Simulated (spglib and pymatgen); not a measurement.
```cif
data_CCeCr2Si2
_chemical_formula_sum 'Ce1 Cr2 Si2 C1'
_space_group_name_H-M_alt 'P4/mmm'
_space_group_IT_number 123
_space_group_name_Hall '-P 4 2'
_cell_length_a 3.98559
_cell_length_b 3.98559
_cell_length_c 5.26172
_cell_angle_alpha 90.000
_cell_angle_beta 90.000
_cell_angle_gamma 90.000
loop_
_atom_site_label
_atom_site_type_symbol
_atom_site_symmetry_multiplicity
_atom_site_Wyckoff_symbol
_atom_site_fract_x
_atom_site_fract_y
_atom_site_fract_z
_atom_site_occupancy
Ce1 Ce 1 a 0.00000 0.00000 0.00000 1
Cr1 Cr 2 e 0.00000 0.50000 0.50000 1
Si1 Si 2 h 0.50000 0.50000 0.22860 1
C1 C 1 b 0.00000 0.00000 0.50000 1
```

Q: Describe the stacking of atomic layers parallel to (100) and the surface mesh of an ideal cut.

A: Surface mesh 3.986 Å × 5.262 Å, angle 90.0°, area 20.97 Å². The stacking repeats (up to a lateral shift) every 3.986 Å. Layers (atoms within 0.1 Å grouped), per mesh:

```csv
layer,height (Å),atoms,gap to next (Å)
1,0.00,Cr Si2,1.99
2,1.99,C Ce Cr,1.99
```

Coordinates from mp-6258 of the Materials Project (computed, not measured). By spglib and pymatgen, symprec 0.01 Å.
